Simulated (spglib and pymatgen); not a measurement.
A powder of Tl2Pd3S2 is trigonal.

Simulated powder pattern, Ag Kα, λ = 0.560885 Å (kinematic, ideal powder, no thermal factors, no anomalous dispersion; the 18 strongest lines at most, above 1 %, up to 2θ = 30°):

```csv
2θ (°),I/Imax (%)
6.83,33
7.77,41
10.92,48
11.08,42
12.82,29
13.42,100
13.68,35
15.58,90
17.03,16
17.33,13
17.53,16
19.06,21
21.94,35
22.26,29
25.80,15
25.94,33
26.22,18
27.02,18
```

Assign Miller indices and find the cell.

Centring R, a = b = 5.895 Å, c = 14.132 Å, α = β = 90.00°, γ = 120.00°. Lines: 6.83° (0003), 7.77° (0 1 -1 2), 10.92° (1 1 -2 0), 11.08° (1 0 -1 4), 12.82° (0 2 -2 1), 13.42° (2 0 -2 2), 13.68° (0006), 15.58° (0 2 -2 4), 17.03° (2 0 -2 5), 17.33° (1 2 -3 2), 17.53° (1 1 -2 6), 19.06° (2 1 -3 4), 21.94° (2 2 -4 0), 22.26° (2 0 -2 8), 25.80° (0 4 -4 2), 25.94° (2 2 -4 6), 26.22° (0 2 -2 10), 27.02° (4 0 -4 4). The structure behind the pattern has space group R-3m, hexagonal axes (No. 166); the lines alone need not fix it.

The structure is the DFT-relaxed one (GGA, GGA+U or r2SCAN) of Materials Project entry mp-1077950. (spglib and pymatgen; tolerance 0.01 Å.)
